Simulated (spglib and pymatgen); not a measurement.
**Ti2Cd in I4/mmm**

```cif
data_Cd2Ti4
_chemical_formula_sum 'Ti4 Cd2'
_space_group_name_H-M_alt 'I4/mmm'
_space_group_IT_number 139
_space_group_name_Hall '-I 4 2'
_cell_length_a 2.84776
_cell_length_b 2.84776
_cell_length_c 13.47505
_cell_angle_alpha 90.000
_cell_angle_beta 90.000
_cell_angle_gamma 90.000
loop_
_atom_site_label
_atom_site_type_symbol
_atom_site_symmetry_multiplicity
_atom_site_Wyckoff_symbol
_atom_site_fract_x
_atom_site_fract_y
_atom_site_fract_z
_atom_site_occupancy
Ti1 Ti 4 e 0.00000 0.00000 0.32261 1
Cd1 Cd 2 a 0.00000 0.00000 0.00000 1
```

### Question
Decompose the zone-centre vibrations into irreducible representations and say which are IR or Raman active.

### Answer
Point group 4/mmm, 3 atoms in the primitive cell, 9 modes. Γ = A1g + Eg + 2A2u + 2Eu. Acoustic: A2u + Eu. IR active: A2u + Eu. Raman active: A1g + Eg. Silent: none. (Labels as in phonopy's character tables, standard setting.)

Coordinates from mp-30501 of the Materials Project (computed, not measured). Worked out with spglib and pymatgen to 0.01 Å.
